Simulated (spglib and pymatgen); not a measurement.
Space group P6₃/mmc (No. 194); a = b = 6.613 Å, c = 5.147 Å, α = β = 90.00°, γ = 120.00°

```csv
atom,site,symmetry,x,y,z
Er,2d,-6m2,0.6667,0.3333,0.2500
Mg,6h,mm2,0.1638,0.3276,0.2500
```

Do the factor-group analysis of the Γ-point phonons.

Point group 6/mmm, 8 atoms in the primitive cell, 24 modes. Γ = A1g + A2g + 2B1g + E1g + 3E2g + 2A2u + B1u + B2u + 3E1u + E2u. Acoustic: A2u + E1u. IR active: A2u + 2E1u. Raman active: A1g + E1g + 3E2g. Silent: A2g + 2B1g + B1u + B2u + E2u. (Labels as in phonopy's character tables, standard setting.)

Coordinates from mp-1184313 of the Materials Project (computed, not measured). (spglib and pymatgen; tolerance 0.01 Å.)
